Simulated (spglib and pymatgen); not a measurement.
Simulated powder pattern, Cu Kα, λ = 1.54184 Å (kinematic, ideal powder, no thermal factors, no anomalous dispersion; the 14 strongest lines at most, above 1 %, up to 2θ = 90°):

| 2θ (°) | I/Imax (%) |
|---|---|
| 14.69 | 34 |
| 14.87 | 65 |
| 19.58 | 72 |
| 20.40 | 100 |
| 21.74 | 66 |
| 25.34 | 69 |
| 25.80 | 28 |
| 30.47 | 27 |
| 31.14 | 67 |
| 32.18 | 29 |
| 34.15 | 37 |
| 47.65 | 26 |
| 48.14 | 25 |
| 51.75 | 30 |

**Question.** Which structure gives this pattern?
A) Ta3VSe6, P6₃22 (No. 182), a = b = 6.0213 Å, c = 12.8708 Å, α = β = 90.00°, γ = 120.00°
B) NaTaO3, Pnma (No. 62), a = 5.5200 Å, b = 7.7747 Å, c = 5.4539 Å, α = β = γ = 90.00°
C) TaVO5, Pnma (No. 62), a = 11.9139 Å, b = 5.5626 Å, c = 6.9903 Å, α = β = γ = 90.00°
D) NaTaO3, Cmcm (No. 63), a = 7.7255 Å, b = 7.8077 Å, c = 7.8203 Å, α = β = γ = 90.00°

**Answer.** C, TaVO5, Pnma (No. 62), a = 11.9139 Å, b = 5.5626 Å, c = 6.9903 Å, α = β = γ = 90.00°

Other candidates: NaTaO3, DFT-relaxed, Materials Project mp-4699; Ta3VSe6, DFT-relaxed, Materials Project mp-1188354; NaTaO3, DFT-relaxed, Materials Project mp-3858.

The structure is the DFT-relaxed one (GGA, GGA+U or r2SCAN) of Materials Project entry mp-18137. Worked out with spglib and pymatgen to 0.01 Å.
